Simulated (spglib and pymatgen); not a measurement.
```yaml
crystal:
  lattice:
    - [0.00000, 5.11618, 5.11618]
    - [5.11618, 0.00000, 5.11618]
    - [5.11618, 5.11618, 0.00000]
  atoms:
    - { symbol: Rb, position: [0.75000, 0.75000, 0.75000] }
    - { symbol: Rb, position: [0.25000, 0.25000, 0.25000] }
    - { symbol: Li, position: [0.50000, 0.50000, 0.50000] }
    - { symbol: Sc, position: [0.00000, 0.00000, 0.00000] }
    - { symbol: Cl, position: [0.75536, 0.24464, 0.24464] }
    - { symbol: Cl, position: [0.24464, 0.75536, 0.75536] }
    - { symbol: Cl, position: [0.24464, 0.75536, 0.24464] }
    - { symbol: Cl, position: [0.75536, 0.24464, 0.75536] }
    - { symbol: Cl, position: [0.24464, 0.24464, 0.75536] }
    - { symbol: Cl, position: [0.75536, 0.75536, 0.24464] }
```

Question: Convert this structure to an XYZ file.

Answer: 
```xyz
10
Lattice="0.0000 5.1162 5.1162 5.1162 0.0000 5.1162 5.1162 5.1162 0.0000" Properties=species:S:1:pos:R:3 pbc="T T T"
Rb     7.6743     7.6743     7.6743
Rb     2.5581     2.5581     2.5581
Li     5.1162     5.1162     5.1162
Sc     0.0000     0.0000     0.0000
Cl     2.5032     5.1162     5.1162
Cl     7.7291     5.1162     5.1162
Cl     5.1162     2.5032     5.1162
Cl     5.1162     7.7291     5.1162
Cl     5.1162     5.1162     2.5032
Cl     5.1162     5.1162     7.7291
```

The structure is the DFT-relaxed one (GGA, GGA+U or r2SCAN) of Materials Project entry mp-1113928. Analysis: spglib and pymatgen, 0.01 Å.
